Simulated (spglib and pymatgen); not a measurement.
An unreduced description of a crystal follows.

```
TmAu
1.0
    1.82474     5.38890    -4.58773
    1.82474    -5.38890     4.58773
    3.64949     0.00000    -4.58773
Au Tm
2 2
Direct
  0.61676   0.63250   0.87351
  0.64962   0.31012   0.01827
  0.46580   0.58218   0.47415
  0.80058   0.36044   0.41763
```

Q: Reduce this cell to its standard setting and name the space group.

A: Orthorhombic, point group mmm, Pearson symbol oS8; the primitive cell holds 4 atoms. Sites, in one of the equivalent choices of origin:

Space group Cmcm (No. 63); a = 3.6495 Å, b = 10.7778 Å, c = 4.5877 Å, α = 90.00°, β = 90.00°, γ = 90.00°

```
atom  site  symmetry       x       y       z
----  ----  --------  ------  ------  ------
Tm      4c       m2m  0.0000  0.1391  0.7500
Au      4c       m2m  0.0000  0.5888  0.2500
```

Structure: Materials Project mp-1017507, relaxed with DFT. (spglib and pymatgen; tolerance 0.01 Å.)
